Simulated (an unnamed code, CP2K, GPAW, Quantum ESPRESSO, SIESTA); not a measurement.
**Code comparison for ZnPPt5 (P1, 7 atoms in the cell)**

Self-consistent single point, at a second geometry (lattice scaled by 0.98). First geometry:

```
CELL_PARAMETERS angstrom
      3.89226     0.00000     0.00000
      0.00000     3.89226     0.00000
      0.00000     0.00000     6.94376
ATOMIC_POSITIONS crystal
  Zn 0.49316 0.49346 0.99779
  P  0.00078 0.00410 0.49756
  Pt 0.00017 0.50644 0.29588
  Pt 0.00576 0.49493 0.70957
  Pt 0.50026 0.00224 0.29329
  Pt 0.50639 0.99996 0.71026
  Pt 0.99349 0.99887 0.99564
```

Shared settings, as the unnamed code writes them: kpoints.mp_grid.grid = 4 4 3; scf.occupations.method = fermi_dirac; scf.occupations.width = 0.1 eV. Potentials and cutoffs stand in the table.

```
code                                                                                                                                 model  ΔF from the first geometry (meV/atom)  pressure (GPa)  largest force (eV/Å)       cutoff
----------------  ------------------------------------------------------------------------------------------------------------------------  -------------------------------------  --------------  --------------------  -----------
SIESTA            LDA PW92, numerical atomic orbitals DZP, PseudoDojo LDA standard norm-conserving potentials (rewritten from UPF to PSML)                                    1.7            8.96                 0.994  grid 350 Ry
GPAW                                                                         LDA (Perdew-Wang 92), GPAW PAW datasets LDA (gpaw-data 1.0.1)                                   -9.1            6.30                 0.785       800 eV
unnamed                                                                                                LDA (PW92), PAW files made with PBE                                   -7.1            6.78                 0.816       420 eV
CP2K                                                  LDA (Pade form), GPW, DZVP-MOLOPT-SR-GTH basis, GTH-PADE potentials (GTH_POTENTIALS)                                 -139.7          -19.12                 0.714  grid 600 Ry
Quantum ESPRESSO                                                                      LDA (PZ), PSlibrary ultrasoft (LDA) pseudopotentials                                    6.4            9.34                 0.865        50 Ry
```

For Quantum ESPRESSO (by 0.4 GPa) the energy change implies a higher mean pressure, against the two pressures, than for the other programs: a sign of finite-basis (Pulay) stress.

Size of the force on each atom (eV/Å): Sizes of forces hide their directions.

| code | Zn1 | P2 | Pt3 | Pt4 | Pt5 | Pt6 | Pt7 |
|---|---|---|---|---|---|---|---|
| SIESTA | 0.300 | 0.450 | 0.994 | 0.551 | 0.733 | 0.483 | 0.965 |
| GPAW | 0.231 | 0.393 | 0.730 | 0.440 | 0.511 | 0.414 | 0.785 |
| unnamed code | 0.239 | 0.387 | 0.690 | 0.455 | 0.467 | 0.450 | 0.816 |
| CP2K | 0.222 | 0.264 | 0.714 | 0.327 | 0.565 | 0.251 | 0.495 |
| Quantum ESPRESSO | 0.250 | 0.420 | 0.779 | 0.483 | 0.543 | 0.460 | 0.865 |

On the unnamed code's run: spin-orbit coupling is off. Spin polarisation is off; with an odd number of electrons in the cell that forces a metal, and a magnetic state may lie lower.

The spread over the programs that give each value: ΔF from the first geometry within 146.1 meV/atom; pressure within 28.46 GPa; largest force within 0.280 eV/Å.

SIESTA and CP2K use small atom-centred bases, whose incompleteness enters pressures, forces and empty levels differently from a plane-wave cutoff. The unnamed code's pressure is given at a fixed set of plane waves, as the other plane-wave codes print theirs; with its correction for the finite basis it is 6.84 GPa. The same LDA comes in different parametrisations, which differ slightly. In the pressure, SIESTA (by 2.18), CP2K (by 25.90) and Quantum ESPRESSO (by 2.56) lie more than 1 GPa from the median of the plane-wave programs. In the force vectors, SIESTA (by 0.264) and CP2K (by 0.344) lie more than 0.08 eV/Å from the median of the plane-wave programs.

The shared mesh is coarse (it stands for a supercell whose shortest vector is 15 Å), so the values are not converged in it.

The starting cell comes from a database of computed structures (which also holds hypothetical and non-ambient phases and stackings), without a prior relaxation at this level. Its atoms were displaced at random from the sites of space group no. 123. For this run, on top of that: lattice scaled by 0.98.

Keys are those of the unnamed code.
